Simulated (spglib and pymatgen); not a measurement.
**Sn7Ir3 in Im-3m**

Space group Im-3m (No. 229); a = 9.437 Å, b = 9.437 Å, c = 9.437 Å, α = 90.00°, β = 90.00°, γ = 90.00°

```tsv
atom	site	symmetry	x	y	z
Sn	16f	.3m	0.1648	0.1648	0.1648
Sn	12d	-4m.2	0.0000	0.2500	0.5000
Ir	12e	4m.m	0.0000	0.0000	0.3420
```

Question: Describe the stacking of atomic layers parallel to (111) and the surface mesh of an ideal cut.

Answer: Surface mesh 13.346 Å × 13.346 Å, angle 120.0°, area 154.25 Å². The stacking repeats (up to a lateral shift) every 2.724 Å. Layers (atoms within 0.1 Å grouped), per mesh:

```json
[
 {"layer": "1", "height (Å)": "0.02", "atoms": "Ir3 Sn3", "gap to next (Å)": "0.48"},
 {"layer": "2", "height (Å)": "0.50", "atoms": "Sn6", "gap to next (Å)": "0.48"},
 {"layer": "3", "height (Å)": "0.98", "atoms": "Sn3 Ir3", "gap to next (Å)": "0.88"},
 {"layer": "4", "height (Å)": "1.86", "atoms": "Sn2", "gap to next (Å)": "0.88"}
]
```

Coordinates from mp-22040 of the Materials Project (computed, not measured). (spglib and pymatgen; tolerance 0.01 Å.)
